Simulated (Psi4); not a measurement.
FSi, charge +1, singlet, at a GFN2-xTB geometry (a state made from the parent by changing its charge); MP2/STO-3G (Psi4 1.11).

Input for Psi4:
```
memory 2 GB

molecule mol {
1 1
  Si   -0.000000   -0.000000   -0.605222
  F     0.000000    0.000000    0.941456
}

set basis sto-3g
set reference rhf
set freeze_core true
set mp2_type conv
set scf_type pk
set puream true
set d_convergence 1e-8

energy('mp2')
print_variables()
```

Output, abridged:

```
   => Loading Basis Set <=

    Name: STO-3G
    Role: ORBITAL
    Keyword: BASIS

         ---------------------------------------------------------
                                   SCF
               by Justin Turney, Rob Parrish, Andy Simmonett
                          and Daniel G. A. Smith
                              RHF Reference
         ---------------------------------------------------------

  ==> Geometry <==

    Molecular point group: c2v
    Full point group: C_inf_v

    Geometry (in Angstrom), charge = 1, multiplicity = 1:

       Center              X                  Y                   Z               Mass
    ------------   -----------------  -----------------  -----------------  -----------------
         SI           0.000000000000     0.000000000000    -0.625528599719    27.976926534650
         F            0.000000000000     0.000000000000     0.921149400281    18.998403162730

  Running in c2v symmetry.

  Rotational constants: A = ************  B =      0.62280  C =      0.62280 [cm^-1]
  Rotational constants: A = ************  B =  18671.10916  C =  18671.10916 [MHz]
  Nuclear repulsion =   43.109379291888814

  Charge       = 1
  Multiplicity = 1
  Electrons    = 22
  Nalpha       = 11
  Nbeta        = 11

  ==> Algorithm <==

  SCF Algorithm Type is PK.
  DIIS enabled.
  MOM disabled.
  Fractional occupation disabled.
  Guess Type is SAD.
  Energy threshold   = 1.00e-08
  Density threshold  = 1.00e-08
  Integral threshold = 1.00e-12

  ==> Primary Basis <==

  Basis Set: STO-3G
    Blend: STO-3G
    Number of shells: 8
    Number of basis functions: 14
    Number of Cartesian functions: 14
    Spherical Harmonics?: true
    Max angular momentum: 1

  ==> Integral Setup <==

  Using in-core PK algorithm.
   Calculation information:
      Number of atoms:                   2
      Number of AO shells:               8
      Number of primitives:             24
      Number of atomic orbitals:        14
      Number of basis functions:        14

      Integral cutoff                 1.00e-12
      Number of threads:                 1

  Performing in-core PK
  Using 11130 doubles for integral storage.
  We computed 630 shell quartets total.
  Whereas there are 666 unique shell quartets.

  ==> DiskJK: Disk-Based J/K Matrices <==

    J tasked:                  Yes
    K tasked:                  Yes
    wK tasked:                  No
    Schwarz Cutoff:          1E-12

  Minimum eigenvalue in the overlap matrix is 4.0134935767E-01.
  Reciprocal condition number of the overlap matrix is 2.4160762212E-01.
    Using symmetric orthogonalization.

  ==> Pre-Iterations <==

  SCF Guess: Superposition of Atomic Densities via on-the-fly atomic UHF (no occupation information).

   -------------------------
    Irrep   Nso     Nmo
   -------------------------
     A1         8       8
     A2         0       0
     B1         3       3
     B2         3       3
   -------------------------
    Total      14      14
   -------------------------

  ==> Iterations <==

                        Total Energy        Delta E     RMS |[F,P]|

   @RHF iter SAD:  -382.52271922270575   -3.82523e+02   0.00000e+00
   @RHF iter   1:  -383.40358438717675   -8.80865e-01   2.25869e-02 ADIIS/DIIS
   @RHF iter   2:  -383.43602685027855   -3.24425e-02   1.27713e-02 ADIIS/DIIS
   @RHF iter   3:  -383.44545485634995   -9.42801e-03   1.62988e-03 ADIIS/DIIS
   @RHF iter   4:  -383.44565627362329   -2.01417e-04   2.05499e-04 ADIIS/DIIS
   @RHF iter   5:  -383.44566301658512   -6.74296e-06   9.72987e-05 DIIS
   @RHF iter   6:  -383.44566463016912   -1.61358e-06   4.12235e-06 DIIS
   @RHF iter   7:  -383.44566463227403   -2.10491e-09   2.57496e-07 DIIS
   @RHF iter   8:  -383.44566463228182   -7.78755e-12   2.43890e-08 DIIS
   @RHF iter   9:  -383.44566463228210   -2.84217e-13   1.78656e-10 DIIS
  Energy and wave function converged.

  ==> Post-Iterations <==

    Orbital Energies [Eh]
    ---------------------

[...]
  @RHF Final Energy:  -383.44566463228210
    Total Energy =                       -383.4456646322821030
  DIE_IF_NOT_CONVERGED          => (empty)
[...]
  PCG_CONVERGENCE               => (empty)
  PCG_MAXITER                   => (empty)
  PCM                           => (empty)
  PE                            => (empty)
  PRINT                         => (empty)
  PRINT_NOONS                   => (empty)
  PROPERTIES                    => (empty)
  PROPERTIES_ORIGIN             => (empty)
  PUREAM                        => TRUE            !
  QC_MODULE                     => (empty)
  RAS1                          => (empty)
  RAS2                          => (empty)
  RAS3                          => (empty)
  RAS4                          => (empty)
  RELATIVISTIC                  => (empty)
  RELAXED                       => (empty)
  REMP_A                        => (empty)
  RESTRICTED_DOCC               => (empty)
  RESTRICTED_UOCC               => (empty)
  RMS_MOGRAD_CONVERGENCE        => (empty)
  R_CONVERGENCE                 => (empty)
  SCF_TYPE                      => PK              !
  SCREENING                     => (empty)
  SCS_TYPE                      => (empty)
  SOCC                          => (empty)
  SOS_TYPE                      => (empty)
  SPIN_SCALE_TYPE               => NONE            !
  SS_SCALE                      => (empty)
  SYMMETRIZE                    => (empty)
  TPDM_ABCD_TYPE                => (empty)
  WFN                           => (empty)
  WFN_TYPE                      => OMP2            !
  WRITER_FILE_LABEL             => (empty)
  ZORA_BASIS_TOLERANCE          => (empty)
  ZORA_NR_DEBUG                 => (empty)
  ZORA_PRUNING_SCHEME           => (empty)
  ZORA_RADIAL_POINTS            => (empty)
  ZORA_SPHERICAL_POINTS         => (empty)

 ==============================================================================
 ==============================================================================
 ==============================================================================

                             MP2
                    Program Written by Ugur Bozkaya,
              Additional Contributions by J. P. Misiewicz

 ==============================================================================
 ==============================================================================
 ==============================================================================

	MO spaces per irreps...

	IRREP   FC    OCC   VIR  FV
	==============================
	  A1     4     3     1    0
	  A2     0     0     0    0
	  B1     1     1     1    0
	  B2     1     1     1    0
	==============================

	Cost of iabc is      0 MB
	Cost of abcd is      0 MB
	Switching to the incore algorithm for iabc..
	Switching to the incore algorithm for abcd..

	Computing MP2 energy using SCF MOs (Canonical MP2)...
	==============================================================================
	Nuclear Repulsion Energy (a.u.)    :    43.10937929188881
	SCF Energy (a.u.)                  :  -383.44566463228210
	REF Energy (a.u.)                  :  -383.44566463228210
	Alpha-Alpha Contribution (a.u.)    :    -0.00808970393781
	Alpha-Beta Contribution (a.u.)     :    -0.05229537164015
	Beta-Beta Contribution (a.u.)      :    -0.00808970393781
	Scaled_SS Correlation Energy (a.u.):    -0.00539313595854
	Scaled_OS Correlation Energy (a.u.):    -0.06275444596818
	SCS-MP2 Total Energy (a.u.)        :  -383.51381221420883
	SOS-MP2 Total Energy (a.u.)        :  -383.51364861541430
	SCSN-MP2 Total Energy (a.u.)       :  -383.47414039014319
	SCS-MP2-VDW Total Energy (a.u.)    :  -383.52069241191930
	SOS-PI-MP2 Total Energy (a.u.)     :  -383.51887815257834
	MP2 Correlation Energy (a.u.)      :    -0.06847477951576
	MP2 Total Energy (a.u.)            :  -383.51413941179788
	==============================================================================

  Variable Map:
  ----------------------------------------------------------------------------
[...]
  Array Variable Map:
  ----------------------------------------------------------------------------
[...]
[...]
```
